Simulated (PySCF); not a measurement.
Gas-phase reaction: CHF₂ + CH₂CHF → CF₃ + 2 CH₂

Method: PySCF energies plus ideal-gas RRHO corrections (1 bar). † marks an energy on the PBE0/def2-TZVP geometry and frequencies; other levels use their own. MP2 freezes the core. 6-31G* has spherical d functions here. Open shells (unrestricted): CHF₂ (multiplicity 2), CF₃ (multiplicity 2), CH₂ (multiplicity 3); the rest are closed-shell singlets. B3LYP is the form with VWN-RPA correlation. CHF₂: computed as isolated molecules; such fragments, hydroxides, amides, oligomers or adducts are transient or little studied in the gas. MP2 isn't extrapolated to the basis-set limit; its ΔH°(298 K) is 653.0 kJ in def2-SVP and 690.7 kJ in def2-TZVPP. The harmonic model lacks anharmonicity and excited electronic states, which grow with temperature; levels with a mode under 35 cm⁻¹ are left out.

```tsv
level	ΔE electronic, kJ	ΔH°(298 K), kJ	ΔS°(298 K), J/K	ΔG°(1600 K), kJ
B3LYP/def2-TZVP†	725	692	147	442
BLYP/def2-TZVP†	736	702	147	453
HF/6-31G*	448	410	148	155
MP2/def2-SVP†	687	653	147	403
MP2/def2-TZVPP†	724	691	147	441
PBE/def2-SVP	737	705	147	456
```
ΔH° is lowest at HF/6-31G* and highest at PBE/def2-SVP. No reference value is set beside these.
